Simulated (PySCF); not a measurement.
Gas-phase reaction: 5 SnF₂ + 2 HF ⇌ SnH₂ + 4 SnF₃

Computed with PySCF and rigid-rotor harmonic-oscillator thermochemistry at 1 bar. † marks an energy on the PBE0/def2-TZVP geometry and frequencies. CCSD(T) freezes the core. Open shells (unrestricted): SnF₃ (multiplicity 2); the rest are closed-shell singlets. B3LYP is the form with VWN-RPA correlation. Sn: scalar-relativistic def2 core potential, no spin-orbit coupling. SnH₂, SnF₃: computed as isolated molecules; such fragments, hydroxides, amides, oligomers or adducts are transient or little studied in the gas. CCSD(T) isn't extrapolated to the basis-set limit; its ΔH°(298 K) is 550.0 kJ in def2-SVP and 599.2 kJ in def2-TZVPP. The harmonic model lacks anharmonicity and excited electronic states, which grow with temperature; levels with a mode under 35 cm⁻¹ are left out.

ΔH° and ΔS° at 298 K: B3LYP/def2-TZVP† 621 kJ, -264 J/K; BLYP/def2-TZVP† 632 kJ, -264 J/K; CCSD(T)/def2-TZVPP† 599 kJ, -264 J/K; HF/def2-TZVP† 446 kJ, -264 J/K; M06-2X/def2-TZVP† 499 kJ, -264 J/K.

With the heat capacities included, give log10 K (1 bar) at 500, 600, 800, 1000, 1400 K from B3LYP/def2-TZVP†, BLYP/def2-TZVP†, CCSD(T)/def2-TZVPP†, HF/def2-TZVP†, M06-2X/def2-TZVP†.


```
T (K)  B3LYP/def2-TZVP†  BLYP/def2-TZVP†  CCSD(T)/def2-TZVPP†  HF/def2-TZVP†  M06-2X/def2-TZVP†
-----  ----------------  ---------------  -------------------  -------------  -----------------
500               -78.6            -79.7                -76.3          -60.3              -65.8
600               -67.7            -68.6                -65.8          -52.5              -57.1
800               -54.1            -54.7                -52.6          -42.6              -46.1
1000              -45.8            -46.3                -44.6          -36.6              -39.4
1400              -36.2            -36.6                -35.4          -29.6              -31.6
```
